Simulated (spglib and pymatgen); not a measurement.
Space group Fd-3m, origin choice 1 (No. 227); a = b = c = 7.7332 Å, α = β = γ = 90.00°

| atom | site | symmetry | x | y | z |
|---|---|---|---|---|---|
| La | 8b | -43m | 0.5000 | 0.5000 | 0.5000 |
| Os | 16c | .-3m | 0.1250 | 0.1250 | 0.1250 |

### Question
List the strongest reflections for Cu Kα radiation (λ = 1.54184 Å).

### Answer
Simulated powder pattern, Cu Kα, λ = 1.54184 Å (kinematic, ideal powder, no thermal factors, no anomalous dispersion; the 30 strongest lines at most, above 1 %, up to 2θ = 90°):

```csv
2θ (°),I/Imax (%),hkl
19.89,19,(111)
32.75,17,(220)
38.61,100,(311)
40.40,53,(222)
47.00,11,(400)
51.51,5.2,(331)
58.47,6.4,(422)
62.40,33,(511)+(333)
68.66,31,(440)
72.28,4.0,(531)
78.17,2.8,(620)
81.64,12,(533)
82.79,21,(622)
87.37,2.8,(444)
```

The structure is the DFT-relaxed one (GGA, GGA+U or r2SCAN) of Materials Project entry mp-1768. Analysis: spglib and pymatgen, 0.01 Å.
